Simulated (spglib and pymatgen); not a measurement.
```yaml
crystal:
  lattice:
    - [6.93825, -3.84990, 0.00000]
    - [6.93825, 3.84990, 0.00000]
    - [-1.87801, 0.00000, 7.11923]
  atoms:
    - { symbol: K, position: [0.10770, 0.10770, 0.76810] }
    - { symbol: K, position: [0.89230, 0.89230, 0.23190] }
    - { symbol: K, position: [0.35780, 0.35780, 0.14840] }
    - { symbol: K, position: [0.64220, 0.64220, 0.85160] }
    - { symbol: V, position: [0.39940, 0.89210, 0.31790] }
    - { symbol: V, position: [0.60060, 0.10790, 0.68210] }
    - { symbol: V, position: [0.89210, 0.39940, 0.31790] }
    - { symbol: V, position: [0.10790, 0.60060, 0.68210] }
    - { symbol: O, position: [0.73860, 0.31260, 0.28090] }
    - { symbol: O, position: [0.26140, 0.68740, 0.71910] }
    - { symbol: O, position: [0.31260, 0.73860, 0.28090] }
    - { symbol: O, position: [0.68740, 0.26140, 0.71910] }
    - { symbol: F, position: [0.13980, 0.13980, 0.37670] }
    - { symbol: F, position: [0.86020, 0.86020, 0.62330] }
    - { symbol: F, position: [0.68570, 0.68570, 0.27340] }
    - { symbol: F, position: [0.31430, 0.31430, 0.72660] }
    - { symbol: F, position: [0.90600, 0.47630, 0.59630] }
    - { symbol: F, position: [0.09400, 0.52370, 0.40370] }
    - { symbol: F, position: [0.47630, 0.90600, 0.59630] }
    - { symbol: F, position: [0.52370, 0.09400, 0.40370] }
    - { symbol: F, position: [0.96430, 0.36560, 0.07730] }
    - { symbol: F, position: [0.03570, 0.63440, 0.92270] }
    - { symbol: F, position: [0.36560, 0.96430, 0.07730] }
    - { symbol: F, position: [0.63440, 0.03570, 0.92270] }
```

**Question.** Write the same structure as an XYZ file.

**Answer.** 
```xyz
24
Lattice="6.9383 -3.8499 0.0000 6.9383 3.8499 0.0000 -1.8780 0.0000 7.1192" Properties=species:S:1:pos:R:3 pbc="T T T"
K      0.0520     0.0000     5.4683
K     11.9465     0.0000     1.6509
K      4.6863     0.0000     1.0565
K      7.3122     0.0000     6.0627
V      8.3637     1.8968     2.2632
V      3.6348    -1.8968     4.8560
V      8.3637    -1.8968     2.2632
V      3.6348     1.8968     4.8560
O      6.7660    -1.6401     1.9998
O      5.2325     1.6401     5.1194
O      6.7660     1.6401     1.9998
O      5.2325    -1.6401     5.1194
F      1.2325     0.0000     2.6818
F     10.7660     0.0000     4.4374
F      9.0017     0.0000     1.9464
F      2.9968     0.0000     5.1728
F      8.4709    -1.6543     4.2452
F      3.5276     1.6543     2.8740
F      8.4709     1.6543     4.2452
F      3.5276    -1.6543     2.8740
F      9.0820    -2.3049     0.5503
F      2.9165     2.3049     6.5689
F      9.0820     2.3049     0.5503
F      2.9165    -2.3049     6.5689
```

Structure: Materials Project mp-1192089, relaxed with DFT. By spglib and pymatgen, symprec 0.01 Å.
